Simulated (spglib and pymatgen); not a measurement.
Given:

```xyz
18
Lattice="4.2691 -4.3845 0.0000 4.2691 4.3845 0.0000 0.0000 0.0000 9.2961" Properties=species:S:1:pos:R:3 pbc="T T T"
Rb     6.4227     0.0000     4.6480
Rb     2.1154     0.0000     4.6480
Rb     2.1154     0.0000     0.0000
Rb     6.4227     0.0000     0.0000
V      4.2691    -2.1602     2.3240
V      4.2691     2.1602     6.9720
O      4.2691    -3.8366     2.3240
O      4.2691     3.8366     6.9720
O      4.2691    -0.1790     2.3240
O      4.2691     0.1790     6.9720
F      4.2691    -2.0811     4.2239
F      4.2691     2.0811     5.0721
F      4.2691     2.0811     8.8720
F      4.2691    -2.0811     0.4241
F      2.4288    -1.8432     2.3240
F      6.1094     1.8432     6.9720
F      2.4288     1.8432     6.9720
F      6.1094    -1.8432     2.3240
```

**Question.** What is the symmetry of this crystal? Give space group, standard cell and sites.

**Answer.** Orthorhombic, point group mmm, Pearson symbol oS36; the primitive cell holds 18 atoms. Sites, in one of the equivalent choices of origin:

Space group Cmcm (No. 63); a = 8.5382 Å, b = 8.7689 Å, c = 9.2961 Å, α = β = γ = 90.00°

| atom | site | symmetry | x | y | z |
|---|---|---|---|---|---|
| Rb | 8e | 2.. | 0.2478 | 0.0000 | 0.0000 |
| V | 4c | m2m | 0.0000 | 0.2536 | 0.2500 |
| O | 4c | m2m | 0.0000 | 0.0625 | 0.2500 |
| O | 4c | m2m | 0.0000 | 0.4796 | 0.2500 |
| F | 8f | m.. | 0.0000 | 0.2627 | 0.0456 |
| F | 8g | ..m | 0.2155 | 0.2898 | 0.2500 |

The structure is the DFT-relaxed one (GGA, GGA+U or r2SCAN) of Materials Project entry mp-1188203. Analysis: spglib and pymatgen, 0.01 Å.
